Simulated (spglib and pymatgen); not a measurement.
Simulated powder pattern, Co Kα, λ = 1.79026 Å (kinematic, ideal powder, no thermal factors, no anomalous dispersion; the 14 strongest lines at most, above 1 %, up to 2θ = 90°):

```csv
2θ (°),I/Imax (%)
29.12,51
29.13,22
34.29,100
34.30,31
41.65,15
41.66,31
51.63,18
55.01,22
55.02,16
55.03,28
60.37,99
60.40,20
71.30,8.6
86.11,12
```

Question: Which structure gives this pattern?
A) AlZnCrS4, Imma (No. 74), a = 7.1179 Å, b = 7.1213 Å, c = 10.0717 Å, α = β = γ = 90.00°
B) Al2Cr3CuS8, R3m, hexagonal axes (No. 160), a = b = 7.0551 Å, c = 17.2636 Å, α = β = 90.00°, γ = 120.00°
C) AlCr4CuS8, F-43m (No. 216), a = b = c = 9.9807 Å, α = β = γ = 90.00°

Answer: A, AlZnCrS4, Imma (No. 74), a = 7.1179 Å, b = 7.1213 Å, c = 10.0717 Å, α = β = γ = 90.00°

Other candidates: Al2Cr3CuS8, DFT-relaxed, Materials Project mp-1228975; AlCr4CuS8, DFT-relaxed, Materials Project mp-1228960.

Structure: Materials Project mp-1228837, relaxed with DFT. By spglib and pymatgen, symprec 0.01 Å.
